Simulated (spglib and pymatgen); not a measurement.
# Cr₄CdAgSe₈ in F-43m

```cif
data_Ag4Cd4Cr16Se32
_chemical_formula_sum 'Cr16 Cd4 Ag4 Se32'
_space_group_name_H-M_alt 'F-43m'
_space_group_IT_number 216
_space_group_name_Hall 'F -4 2 3'
_cell_length_a 10.82322
_cell_length_b 10.82322
_cell_length_c 10.82322
_cell_angle_alpha 90.000
_cell_angle_beta 90.000
_cell_angle_gamma 90.000
loop_
_atom_site_label
_atom_site_type_symbol
_atom_site_symmetry_multiplicity
_atom_site_Wyckoff_symbol
_atom_site_fract_x
_atom_site_fract_y
_atom_site_fract_z
_atom_site_occupancy
Cr1 Cr 16 e 0.87658 0.87658 0.87658 1
Cd1 Cd 4 b 0.50000 0.50000 0.50000 1
Ag1 Ag 4 c 0.25000 0.25000 0.25000 1
Se1 Se 16 e 0.11059 0.11059 0.11059 1
Se2 Se 16 e 0.64071 0.64071 0.64071 1
```

Question: How many optical modes are there at Γ, of which symmetry, and which show in IR and Raman spectra?

Answer: Point group -43m, 14 atoms in the primitive cell, 42 modes. Γ = 3A1 + 3E + 3T1 + 8T2. Acoustic: T2. IR active: 7T2. Raman active: 3A1 + 3E + 7T2. Silent: 3T1. (Labels as in phonopy's character tables, standard setting.)

Question: Can this crystal be polar, piezoelectric or chiral, and how many independent tensor components has it?

Answer: Point group: -43m
Centre of inversion: no
Chiral (Sohncke) group: no
Spontaneous polarisation: forbidden
Dielectric tensor: 1 independent; non-zero ε11, ε22, ε33
Piezoelectric tensor: 1 independent; non-zero d14, d25, d36
Elastic tensor: 3 independent; non-zero C11, C12, C13, C22, C23, C33, C44, C55, C66

(Cartesian frame: a along x, b in the xy plane; Voigt indices.)

The structure is the DFT-relaxed one (GGA, GGA+U or r2SCAN) of Materials Project entry mp-1226280. Worked out with spglib and pymatgen to 0.01 Å.
